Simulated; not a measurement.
# How little is enough? Convergence of the optics of CdBrCl (model structure)

Which mesh, basis and number of bands does the spectrum of CdBrCl (model structure) need?

Calculated with an electronic-structure code; DFT, PBE, plane-wave PAW, default files, scalar-relativistic, independent-particle optical response without local fields.

This is a report of a sequence of runs, with most program output left out.

## (1) The starting structure

The cell holds 3 atoms: 1 Cd, 1 Br and 1 Cl. Its edges and angles: a = 4.307 Å, b = 4.304 Å, c = 29.704 Å, α = 90.0°, β = 90.0°, γ = 89.9°. The Cl of the upper face replaced by Br in a single layer of CdCl2. Vacuum lies along c. The height across the vacuum is the one that the program set for its solve, not the one typed.

## (2) Relaxation

Spectra hang on bond lengths, so the cell is first brought to its minimum.

input.yaml reads:

```yaml
crystal:
  lattice:
    - [4.30688265, 0.0, 0.0]
    - [0.00685821, 4.30353311, 0.0]
    - [0.0, 0.0, 18.82076046]
  atoms:
    - { symbol: Cd, position: [0.00858746, 0.49800599, 0.5001266] }
    - { symbol: Br, position: [0.50758646, 0.51474692, 0.57842594] }
    - { symbol: Cl, position: [0.0, 0.0, 0.42157406] }
  periodic: [true, true, false]
kpoints:
  mp_grid: { grid: [5, 5, 1] }
scf:
  occupations: { method: fermi_dirac, width: 0.05 }
hamiltonian:
  xc: pbe
  pseudopotentials: { kind: paw }
output:
  forces: true
  stress: true
relax:
  f_tol: 0.02
  max_steps: 50
  cell: {}
```

Started as:

```console
> dft run input.yaml --threads 4 --pin off --max-ram 8192MiB --backend cpu --events-out ev --progress --plain --runs-dir out
```

Wall time 25 s (4 threads of Arm Neoverse V1, shared host); peak memory 0.75 GiB.

The relaxation ends with a largest force component of 0.0032 eV/Å.

## (3) Ground state and bands

The self-consistent density comes first; it also tells whether there is a gap, which decides the occupations and the need for a Drude term.

input.yaml reads:

```yaml
crystal:
  lattice:
    - [4.2091426888, -0.0005954282, 0.0]
    - [0.0061076054, 4.0914454267, 0.0]
    - [0.0, 0.0, 29.7041433224]
  atoms:
    - { symbol: Cd, position: [0.0054672621, 0.504506345, 0.3153120277] }
    - { symbol: Br, position: [0.5054296553, 0.5038228297, 0.3691252707] }
    - { symbol: Cl, position: [0.0052770026, 0.0044237353, 0.266053786] }
  periodic: [true, true, false]
kpoints:
  mp_grid: { grid: [5, 6, 1] }
  band_path:
    path:
      - [0.0, 0.0, 0.0]
      - [0.0, -0.5, 0.0]
      - [-0.49934415, -0.50069418, 0.0]
      - [-0.5, -0.5, 0.0]
      - [-0.50065585, -0.49930582, 0.0]
      - [-0.5, 0.0, 0.0]
      - [0.0, 0.0, 0.0]
    npoints: 8
scf:
  occupations: { method: fermi_dirac, width: 0.05 }
  n_extra_bands: 7
hamiltonian:
  xc: pbe
  pseudopotentials: { kind: paw }
output:
  forces: true
  stress: true
  populations: true
  write_bands: true
```

Run time: 14 s. Hardware: 4 threads; peak memory 0.87 GiB; 53 s of CPU time.

There is a gap, 3.01 eV on the path, so no carriers' term is needed.

## (4) Spectrum

With the density converged, the vertical transitions are summed over the zone.

input.yaml, the sections that differ from step 3:

```yaml
kpoints:
  mp_grid: { grid: [5, 6, 1] }
scf:
  occupations: { method: fixed }
output:
  optics:
    e_range: [0, 15]
    de: 0.05
    sigma: 0.15
    nscf_kmesh: { grid: [14, 14, 1] }
    bands: { spectra_wanted_up_to: 15 }
# crystal, hamiltonian: as in step 3
```

Elapsed: 4.9 min, on 4 threads; peak memory 3.5 GiB.

The absorbance of the free sheet has structure finer than the step of the table below, so its rows give means over 0.5 eV, whole bins alone (the curve runs from 0 to 15 eV). Peaks (eV: height): E ∥ x 4.80: 7.21, 7.55: 10.9, 8.35: 9.50, 9.35: 9.26, 10.20: 10.2, 11.90: 7.15; E ∥ y 5.20: 6.25, 6.70: 5.45, 7.80: 11.4, 9.80: 14.5.

Absorbance of the free sheet against photon energy; means over each step:

```csv
photon energy (eV),E ∥ x (%),E ∥ y (%)
2.5,0,5.6e-5
3.0,0.00541,0.320
3.5,1.41,0.882
4.0,2.65,0.666
4.5,4.69,1.35
5.0,5.50,4.08
5.5,3.21,3.96
6.0,3.87,2.81
6.5,2.96,3.99
7.0,4.83,4.00
7.5,9.89,6.92
8.0,7.38,10.0
8.5,7.59,7.27
9.0,6.30,8.91
9.5,7.39,12.5
10.0,8.92,12.3
10.5,8.98,8.28
11.0,7.50,6.49
11.5,6.08,5.89
12.0,6.70,6.27
12.5,5.03,4.93
13.0,4.86,4.73
13.5,5.05,4.40
14.0,4.37,4.31
14.5,4.43,4.65
```

## (5) K-mesh of the sum at mesh points

A plain sum over mesh points converges slowly, because sharp features of the joint density of states are sampled at few places.

input.yaml, as its differences from that of step 4:

```diff
@@ -22,3 +22,4 @@
     sigma: 0.15
-    nscf_kmesh: { grid: [14, 14, 1] }
+    nscf_kmesh: { grid: [5, 6, 1] }
+    kdotp_interpolation: "off"
     bands: { spectra_wanted_up_to: 15 }
```

The other runs of the series differ from it in this setting alone.

```csv
k-mesh of the sum at mesh points,static polarisability along x (Å),against the last (%),curve against the last (%),time,memory (GiB)
5×6×1,1.296,+1.73,17.8,40 s,1.3
7×7×1,1.277,+0.21,12.3,62 s,1.4
9×10×1,1.275,+0.02,8.2,1.8 min,1.9
13×13×1,1.274,+0.00,3.2,3.2 min,3
17×18×1,1.274,+0.00,1.4,5.6 min,5.1
23×24×1,1.274,+0.00,0.0,16 min,5.4
```

The curve's departure is the area between Im ε of a run and of the last, over the area under the last, as far as both reach. Times are for 4 threads of Arm Neoverse V1, shared host.

The absorbance of the free sheet, E ∥ x has structure finer than the step of the table below, so its rows give means over 0.25 eV, whole bins alone (the curve runs from 0 to 15 eV). Peaks (eV: height): 5×6×1 4.750: 7.92, 5.800: 6.06, 7.650: 11.4, 9.400: 10.5, 9.950: 11.5, 10.350: 10.1, 11.900: 8.37; 13×13×1 4.850: 6.96, 7.500: 10.8, 8.350: 9.62, 9.350: 9.41, 10.250: 10.3, 11.950: 7.20; 23×24×1 4.800: 7.23, 7.550: 10.9, 8.350: 9.49, 9.350: 9.23, 10.200: 10.2, 11.900: 7.17.

The runs together, line E ∥ x. Absorbance of the free sheet, E ∥ x against photon energy; means over each step:

```csv
photon energy (eV),5×6×1 (%),13×13×1 (%),23×24×1 (%)
2.75,0,0,0
3.00,0.00245,5.5e-4,4.5e-4
3.25,0.489,0.140,0.131
3.50,1.86,1.45,1.49
3.75,3.22,2.48,2.43
4.00,1.96,2.58,2.60
4.25,3.26,3.24,3.22
4.50,5.96,4.57,4.53
4.75,6.93,6.44,6.63
5.00,3.32,5.94,5.53
5.25,2.84,3.18,3.67
5.50,2.50,3.41,3.08
5.75,5.14,3.44,3.51
6.00,4.18,3.92,3.98
6.25,4.12,3.62,3.56
6.50,2.74,2.77,2.82
6.75,2.41,3.04,2.91
7.00,5.53,4.63,4.81
7.25,6.06,7.54,7.46
7.50,9.58,10.5,10.5
7.75,10.3,9.73,9.83
8.00,7.93,6.63,6.57
8.25,8.32,8.12,8.11
8.50,7.31,7.93,7.93
8.75,5.07,5.08,5.14
9.00,5.21,6.23,6.21
9.25,8.07,8.45,8.47
9.50,8.04,7.60,7.46
9.75,7.25,6.11,6.26
10.00,10.3,9.24,9.33
10.25,9.48,10.2,9.97
10.50,8.84,8.89,8.89
10.75,7.81,8.11,8.17
11.00,6.63,7.49,7.61
11.25,7.24,6.52,6.46
11.50,5.69,6.04,5.92
11.75,6.20,6.57,6.63
12.00,7.62,6.92,6.90
12.25,5.20,5.66,5.77
12.50,4.76,5.02,4.84
12.75,5.40,4.71,4.82
13.00,4.40,4.85,4.78
13.25,5.52,5.28,5.37
13.50,5.21,5.27,5.19
13.75,4.44,4.20,4.25
14.00,4.10,4.39,4.38
14.25,4.22,4.38,4.41
14.50,4.23,4.47,4.46
14.75,4.93,4.55,4.45
```

From 7×7×1 on, the result stays within 1 % of the last run, at 6.6 % of its time. The whole curve is within 5 % from 13×13×1 on.

## (6) K-mesh with k·p interpolation

Interpolation inside the mesh's cells should converge on much coarser meshes.

input.yaml, as its differences from that of step 5:

```diff
@@ -22,4 +22,3 @@
     sigma: 0.15
-    nscf_kmesh: { grid: [5, 6, 1] }
-    kdotp_interpolation: "off"
+    nscf_kmesh: { grid: [6, 6, 1] }
     bands: { spectra_wanted_up_to: 15 }
```

The other runs of the series differ from it in this setting alone.

```csv
k-mesh with k·p interpolation,static polarisability along x (Å),against the last (%),main peak (eV),curve against the last (%),time,memory (GiB)
6×6×1,1.275,+0.03,7.56,0.1,79 s,1.9
8×8×1,1.274,-0.00,7.56,0.1,1.9 min,2.1
10×10×1,1.274,-0.00,7.56,0.1,2.8 min,2.5
14×14×1,1.274,+0.01,7.56,0.3,4.9 min,3.5
18×20×1,1.274,+0.00,7.56,0.0,8.7 min,5.9
```

Times are for 4 threads of Arm Neoverse V1, shared host.

The absorbance of the free sheet, E ∥ x has structure finer than the step of the table below, so its rows give means over 0.5 eV, whole bins alone (the curve runs from 0 to 15 eV). Peaks (eV: height): 6×6×1 = 10×10×1 4.80: 7.22, 7.55: 10.9, 8.35: 9.50, 9.35: 9.26, 10.20: 10.2, 11.90: 7.16; 18×20×1 4.80: 7.22, 7.55: 10.9, 8.35: 9.49, 9.35: 9.26, 10.20: 10.2, 11.90: 7.16.

The runs together, line E ∥ x. Absorbance of the free sheet, E ∥ x against photon energy; means over each step:

```csv
photon energy (eV),6×6×1 = 10×10×1 (%),18×20×1 (%)
2.5,0,0
3.0,0.00491,0.00490
3.5,1.40,1.40
4.0,2.66,2.66
4.5,4.69,4.69
5.0,5.52,5.52
5.5,3.21,3.21
6.0,3.87,3.87
6.5,2.93,2.93
7.0,4.83,4.83
7.5,9.92,9.92
8.0,7.38,7.38
8.5,7.58,7.58
9.0,6.31,6.31
9.5,7.39,7.39
10.0,8.91,8.91
10.5,9.00,9.00
11.0,7.50,7.50
11.5,6.06,6.07
12.0,6.71,6.71
12.5,5.02,5.01
13.0,4.87,4.87
13.5,5.05,5.04
14.0,4.37,4.37
14.5,4.43,4.44
```

Even the cheapest run, 6×6×1, lies within 1 % of the last. The whole curve is within 5 % from 6×6×1 on.

## (7) Number of bands

Each empty band adds transitions at higher energy and a little to the static response.

input.yaml, as its differences from that of step 6:

```diff
@@ -22,3 +22,3 @@
     sigma: 0.15
-    nscf_kmesh: { grid: [6, 6, 1] }
-    bands: { spectra_wanted_up_to: 15 }
+    nscf_kmesh: { grid: [14, 14, 1] }
+    bands: { spectra_wanted_up_to: 6 }
```

The other runs of the series differ from it in this setting alone.

```csv
number of bands,polarisability from the summed bands alone (angstrom),against the last (%),main peak (eV),time,memory (GiB)
27 bands,1.012,-19.48,4.81,2.1 min,2.7
47 bands,1.179,-6.24,7.56,2.9 min,3.2
86 bands,1.229,-2.24,7.56,4.9 min,3.5
198 bands,1.257,+0.00,7.56,13 min,5.6
```

Times are for 4 threads of Arm Neoverse V1, shared host.

The runs together, line E ∥ x. Table of absorbance of the free sheet, E ∥ x, 27 bands = 86 bands = 198 bands by photon energy; read off at these points:

photon energy (eV), absorbance of the free sheet, E ∥ x, 27 bands = 86 bands = 198 bands (%) and a bar:
```
     3.00       0.00 
     3.20       0.02 
     3.40       0.70 ###
     3.60       2.21 #########
     3.80       2.46 ##########
     4.00       2.58 ###########
     4.20       2.97 ############
     4.40       3.93 ################
     4.60       5.22 ######################
     4.80       7.21 ##############################
     5.00       5.41 #######################
     5.20       3.85 ################
     5.40       3.20 #############
     5.60       3.03 #############
     5.80       3.69 ###############
     5.95       4.04 #################
     6.00       4.03 #################
     6.20       3.74 ################
     6.40       3.06 #############
     6.60       2.74 ###########
```

The last two runs still differ by 2.2 %, so the number of bands isn't converged to 1 % within this series. With the program's estimate for the higher bands added, the runs give 1.274 to 1.274, so the estimate removes most of this error.

## (8) Results

```json
{
 "k-mesh of the sum at mesh points": "7×7×1 (1.277 Å, 62 s)",
 "k-mesh with k·p interpolation": "6×6×1 (1.275 Å, 79 s)",
 "number of bands": "not converged (1.257 angstrom, 13 min)"
}
```

Settings that hold the static response within 1 %: k-mesh of the sum at mesh points: 7×7×1; k-mesh with k·p interpolation: 6×6×1. Not converged here: number of bands (summed bands alone). The static response is most sensitive to the number of bands (summed bands alone), where the cheapest run is off by 19.5 %. For the whole curve within 5 %: k-mesh of the sum at mesh points: 13×13×1; k-mesh with k·p interpolation: 6×6×1. Converging each setting alone doesn't prove that they hold together. Convergence concerns the numerics only. Excitons and phonon-assisted transitions are missing, and so are local fields; PBE gaps are as a rule too small, which pulls the onset down and the polarisability up. In the base run ε includes the program's bounded estimate of what the bands above those summed add. In the base run the cell is 29.7 Å high, and the in-plane polarisability is (ε − 1) times that height over 4π; a run in another cell uses its own height.

[Logs are printed without paths, hosts, clocks, repeated set-up lines and the standing remarks that a program may print on its own settings, such as how far it seeks lower states.]

[Hosts, paths, dates, database ids (printed as entryN), source tags and the programs' standing remarks are cut or masked in the printed files.]
